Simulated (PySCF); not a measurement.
Gas-phase reaction: 2 CHF + 3 H2 → 2 HF + C2H6

Method: PySCF energies plus ideal-gas RRHO corrections (1 bar). † marks an energy on the PBE0/def2-TZVP geometry and frequencies; other levels use their own. 6-31G* has spherical d functions here. All species are closed-shell singlets. B3LYP is the form with VWN-RPA correlation. CHF: computed as isolated molecules; such fragments, hydroxides, amides, oligomers or adducts are transient or little studied in the gas. The harmonic model lacks anharmonicity and excited electronic states, which grow with temperature; levels with a mode under 35 cm⁻¹ are left out. Internal rotation in C2H6 is treated as a harmonic vibration of one conformer, which makes the entropy rough.

ΔH° and ΔS° at 298 K: B3LYP/6-31G* -821 kJ, -262 J/K; B3LYP/def2-TZVP† -883 kJ, -263 J/K; BLYP/def2-TZVP† -837 kJ, -263 J/K; HF/6-31G* -814 kJ, -262 J/K.

Q: With the heat capacities included, give log10 K (1 bar) at 600, 1000, 1200, 1400, 1800 K from B3LYP/6-31G*, B3LYP/def2-TZVP†, BLYP/def2-TZVP†, HF/6-31G*.

A: 
| T (K) | B3LYP/6-31G* | B3LYP/def2-TZVP† | BLYP/def2-TZVP† | HF/6-31G* |
|---|---|---|---|---|
| 600 | 57.3 | 62.7 | 58.8 | 56.8 |
| 1000 | 28.3 | 31.5 | 29.2 | 27.9 |
| 1200 | 21.0 | 23.7 | 21.7 | 20.6 |
| 1400 | 15.8 | 18.1 | 16.4 | 15.5 |
| 1800 | 8.9 | 10.7 | 9.4 | 8.6 |
